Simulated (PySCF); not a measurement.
Computed with B3LYP-D3(BJ)/def2-TZVP run with PySCF. Gas-phase values, no solvent. One relaxed conformer stands for a flexible species; it need not be the lowest. B3LYP has the VWN-RPA correlation part, as in Gaussian. Delta-SCF ions had no search for a lower state. 

Reference species (SMILES): `S` (neutral, multiplicity 1).

```
Item                                      Result
--------------------------------------  --------
vertical ionisation energy (Delta-SCF)  10.41 eV
HOMO–LUMO gap                            7.52 eV
```

Changed species: `SC(=O)OC` (C–O–C–S torsion 180°, O–C–S–H torsion 0°) (X = methoxycarbonyl; the reference has X = H).

**Question.** What does the change do to the vertical ionisation energy (Delta-SCF) and HOMO–LUMO gap?

**Answer.** the vertical ionisation energy (Delta-SCF) falls by 0.19 eV, to 10.22 eV; the HOMO–LUMO gap drops by 0.06 eV, to 7.46 eV.
